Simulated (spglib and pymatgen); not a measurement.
A powder of Lu2Al3Fe is trigonal.

Simulated powder pattern, Cu Kα, λ = 1.54184 Å (kinematic, ideal powder, no thermal factors, no anomalous dispersion; the 18 strongest lines at most, above 1 %, up to 2θ = 90°):

| 2θ (°) | I/Imax (%) |
|---|---|
| 20.08 | 54 |
| 20.67 | 37 |
| 32.96 | 100 |
| 33.70 | 65 |
| 38.90 | 32 |
| 39.22 | 99 |
| 39.86 | 43 |
| 47.86 | 12 |
| 51.88 | 11 |
| 58.85 | 19 |
| 59.33 | 27 |
| 60.75 | 18 |
| 63.07 | 24 |
| 63.53 | 22 |
| 69.13 | 19 |
| 70.87 | 18 |
| 79.15 | 12 |
| 80.40 | 16 |

Index the lines and give the lattice centring and cell parameters.

Centring R, a = b = 5.4355 Å, c = 12.8920 Å, α = β = 90.00°, γ = 120.00°. Lines: 20.08° (1 0 -1 1), 20.67° (0003), 32.96° (1 1 -2 0), 33.70° (1 0 -1 4), 38.90° (0 2 -2 1), 39.22° (1 1 -2 3), 39.86° (0 1 -1 5), 47.86° (0 2 -2 4), 51.88° (2 1 -3 1), 58.85° (3 0 -3 0), 59.33° (2 1 -3 4), 60.75° (0 1 -1 8), 63.07° (3 0 -3 3)+(0 3 -3 3), 63.53° (1 2 -3 5), 69.13° (2 2 -4 0), 70.87° (2 0 -2 8), 79.15° (1 3 -4 4), 80.40° (1 2 -3 8). The structure behind the pattern has space group R-3m, hexagonal axes (No. 166); the lines alone need not fix it.

Structure: Materials Project mp-1222342, relaxed with DFT. Worked out with spglib and pymatgen to 0.01 Å.
